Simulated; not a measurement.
Job for the program: R-PBE0/def2-TZVPPD on PH3 (SMILES P) with ghost functions, monomers drawn apart or pushed together. Files ending in .json are basis or fitting sets from the Basis Set Exchange.

Input for the program:
```yaml
crystal:
  periodic: [false, false, false]
  atoms:
    - {symbol: P, position_ang: [-0.48406580, -0.46316759, 0.00167095]}
    - {symbol: H, position_ang: [0.54724184, -1.35074900, 0.39516458]}
    - {symbol: H, position_ang: [-0.61490436, -1.03029662, -1.29180492]}
    - {symbol: H, position_ang: [0.41494728, 0.54533969, -0.42539514]}
basis:
  gaussian:
    orbitals: def2-TZVPPD.json
    ghost_atoms:
      - {symbol: F, position_ang: [0.90370216, 0.85443704, 5.60091956]}
      - {symbol: C, position_ang: [-0.12706613, 0.24228551, 6.25350978]}
      - {symbol: F, position_ang: [0.20072439, -1.06714163, 6.43742486]}
      - {symbol: H, position_ang: [-1.01520525, 0.29591694, 5.62365042]}
      - {symbol: H, position_ang: [-0.24708995, 0.71398587, 7.22996167]}
hamiltonian:
  xc: {name: PBE0}
scf: {lower_state_search: off}
```

Output:

```
WARN dft: RAYON_NUM_THREADS=1 ignored (pool sized by the plan → 1); use --threads N
Functional definition: PBE0
these checks for a lower state are left out or cut short: stability, starts, cluster_reference, orbital_swaps, neighbouring_geometries, increment
integrals: 0.13 GiB planned
1161 factors; their error is unknown
mean field: 1.12 GiB planned
mean field evaluation 1: about -9333.5590 eV, gradient 1.1e1 eV
mean field evaluation 2: about -9333.7963 eV, gradient 8.3e0 eV
mean field evaluation 4: about -9333.9547 eV, gradient 2.7e-1 eV
mean field evaluation 8: about -9333.9705 eV, gradient 3.3e-2 eV
mean field -9333.97052351 eV, -343.0170899464 hartree, gradient 1.1e-6 eV, S^2 0.000000; 0 other end points of the search recorded, 0 dependent functions left out
reference -9333.97054952 eV, -343.0170909023 hartree; 9, 9 occupied and 241, 241 virtual orbitals, 1161 factors
Total energy: -9333.97054952 eV, -343.0170909023 hartree
Checks for a lower state left out: stability, starts, cluster_reference, orbital_swaps, neighbouring_geometries, increment
```

The run converged.

Cost: around 2.7 core-seconds (rough).
